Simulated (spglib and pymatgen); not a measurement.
Simulated powder pattern, Fe Kα, λ = 1.93735 Å (kinematic, ideal powder, no thermal factors, no anomalous dispersion; the 14 strongest lines at most, above 1 %, up to 2θ = 90°):

```tsv
2θ (°)	I/Imax (%)
29.93	29
34.39	23
36.27	35
38.91	80
41.11	100
41.68	48
42.34	37
43.33	86
46.19	78
47.60	85
52.68	81
62.42	27
74.96	19
82.28	18
```

Problem. To which candidate does the pattern belong?
A) Y2Si3Pd, P6₃/mmc (No. 194), a = b = 8.2266 Å, c = 7.9181 Å, α = β = 90.00°, γ = 120.00°
B) Tb2Si3Pd, P6₃/mmc (No. 194), a = b = 8.2298 Å, c = 7.9304 Å, α = β = 90.00°, γ = 120.00°
C) PrSiPd, P2₁/c (No. 14), a = 10.8992 Å, b = 5.8894 Å, c = 7.8905 Å, α = γ = 90.00°, β = 92.07°
D) PrSi2Ni9, I4₁/amd, origin choice 1 (No. 141), a = b = 9.7480 Å, c = 6.1585 Å, α = β = γ = 90.00°

Solution. C, PrSiPd, P2₁/c (No. 14), a = 10.8992 Å, b = 5.8894 Å, c = 7.8905 Å, α = γ = 90.00°, β = 92.07°

Other candidates: PrSi2Ni9, DFT-relaxed, Materials Project mp-1190679; Y2Si3Pd, DFT-relaxed, Materials Project mp-1207726; Tb2Si3Pd, DFT-relaxed, Materials Project mp-1208531.

Structure: Materials Project mp-29565, relaxed with DFT. By spglib and pymatgen, symprec 0.01 Å.
